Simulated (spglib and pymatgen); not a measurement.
```cif
data_Cl6Tl2V2
_chemical_formula_sum 'V2 Tl2 Cl6'
_space_group_name_H-M_alt 'P63/mmc'
_space_group_IT_number 194
_space_group_name_Hall '-P 6c 2c'
_cell_length_a 6.92213
_cell_length_b 6.92213
_cell_length_c 6.15464
_cell_angle_alpha 90.000
_cell_angle_beta 90.000
_cell_angle_gamma 120.000
loop_
_atom_site_label
_atom_site_type_symbol
_atom_site_symmetry_multiplicity
_atom_site_Wyckoff_symbol
_atom_site_fract_x
_atom_site_fract_y
_atom_site_fract_z
_atom_site_occupancy
V1 V 2 a 0.00000 0.00000 0.00000 1
Tl1 Tl 2 d 0.66667 0.33333 0.25000 1
Cl1 Cl 6 h 0.16267 0.32533 0.25000 1
```

What layers does a cut along (001) meet, and what is the surface unit cell?

Surface mesh 6.922 Å × 6.922 Å, angle 120.0°, area 41.50 Å². The stacking repeats (up to a lateral shift) every 6.155 Å. Layers (atoms within 0.1 Å grouped), per mesh:

```tsv
layer	height (Å)	atoms	gap to next (Å)
1	0.00	V	1.54
2	1.54	Cl3 Tl	1.54
3	3.08	V	1.54
4	4.62	Cl3 Tl	1.54
```

Structure: Materials Project mp-1206817, relaxed with DFT. (spglib and pymatgen; tolerance 0.01 Å.)
